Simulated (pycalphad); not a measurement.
# Effect of Zn content in Sn-Zn

Computed with pycalphad from the COST 507 light-alloy database (1999), at 1 atm. These are 1990s assessments: newer ones move some temperatures and phases. Phase fractions are per mole of atoms.

```json
[
 {"alloy": "Sn-7.35Zn (at.%)", "liquidus (°C)": "213", "first solid": "BCT_A5", "solidus (°C)": "199", "phases at 217 °C": "LIQUID 1.00"},
 {"alloy": "Sn-22.05Zn (at.%)", "liquidus (°C)": "243", "first solid": "HCP_ZN", "solidus (°C)": "199", "phases at 217 °C": "LIQUID 0.94, HCP_ZN 0.06"},
 {"alloy": "Sn-29.4Zn (at.%)", "liquidus (°C)": "273", "first solid": "HCP_ZN", "solidus (°C)": "199", "phases at 217 °C": "LIQUID 0.85, HCP_ZN 0.15"},
 {"alloy": "Sn-44.1Zn (at.%)", "liquidus (°C)": "320", "first solid": "HCP_ZN", "solidus (°C)": "199", "phases at 217 °C": "LIQUID 0.67, HCP_ZN 0.33"}
]
```

HCP_ZN is hcp (Zn); BCT_A5 is bct (Sn).
